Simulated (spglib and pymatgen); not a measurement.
An unreduced description of a crystal follows.

```xyz
12
Lattice="2.9674 0.0000 14.4911 -1.4837 2.5698 0.0000 -4.4511 2.5698 0.0000" Properties=species:S:1:pos:R:3 pbc="T T T"
F     -1.3508     1.0888     0.3705
F     -1.3508     2.8020    12.5170
Fe    -1.3508     2.8020     8.8899
Fe    -2.8345     3.6586     3.9977
Li     0.1329     0.2322     1.5342
Li     1.6166     1.0888    11.3533
Li     0.1329     1.9454     6.4438
Li     0.1329     1.9454    13.6893
O      0.1329     1.9454    10.0187
O     -1.3508     2.8020     5.1265
O     -4.3182     4.5152     2.8688
O     -2.8345     3.6586     7.7610
```

Task: Determine the space group and list the independent atoms.

Result: Trigonal, point group -3m, Pearson symbol hP12; the primitive cell holds 12 atoms. Sites, in one of the equivalent choices of origin:

Space group P-3m1 (No. 164); a = b = 2.9674 Å, c = 14.4911 Å, α = β = 90.00°, γ = 120.00°

| atom | site | symmetry | x | y | z |
|---|---|---|---|---|---|
| Li | 1a | -3m. | 0.0000 | 0.0000 | 0.0000 |
| Li | 1b | -3m. | 0.0000 | 0.0000 | 0.5000 |
| Li | 2d | 3m. | 0.3333 | 0.6667 | 0.3388 |
| Fe | 2d | 3m. | 0.6667 | 0.3333 | 0.1688 |
| O | 2d | 3m. | 0.3333 | 0.6667 | 0.0909 |
| O | 2c | 3m. | 0.0000 | 0.0000 | 0.2467 |
| F | 2d | 3m. | 0.6667 | 0.3333 | 0.4191 |

The structure is the DFT-relaxed one (GGA, GGA+U or r2SCAN) of Materials Project entry mp-754758. (spglib and pymatgen; tolerance 0.01 Å.)
